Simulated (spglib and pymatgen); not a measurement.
Space group P4/nmm, origin choice 1 (No. 129); a = 10.9390 Å, b = 10.9390 Å, c = 7.2613 Å, α = 90.00°, β = 90.00°, γ = 90.00°

| atom | site | symmetry | x | y | z |
|---|---|---|---|---|---|
| V | 8j | ..m | 0.3633 | 0.1367 | 0.3777 |
| S | 8i | .m. | 0.2868 | 0.0000 | 0.1511 |
| S | 8i | .m. | 0.1935 | 0.0000 | 0.3901 |
| S | 2c | 4mm | 0.0000 | 0.5000 | 0.4799 |
| Br | 8j | ..m | 0.1980 | 0.3020 | 0.2850 |

**Question.** Do the factor-group analysis of the Γ-point phonons.

**Answer.** Point group 4/mmm, 34 atoms in the primitive cell, 102 modes. Γ = 9A1g + 4A2g + 6B1g + 6B2g + 13Eg + 4A1u + 9A2u + 6B1u + 6B2u + 13Eu. Acoustic: A2u + Eu. IR active: 8A2u + 12Eu. Raman active: 9A1g + 6B1g + 6B2g + 13Eg. Silent: 4A2g + 4A1u + 6B1u + 6B2u. (Labels as in phonopy's character tables, standard setting.)

The structure is the DFT-relaxed one (GGA, GGA+U or r2SCAN) of Materials Project entry mp-559911. Analysis: spglib and pymatgen, 0.01 Å.
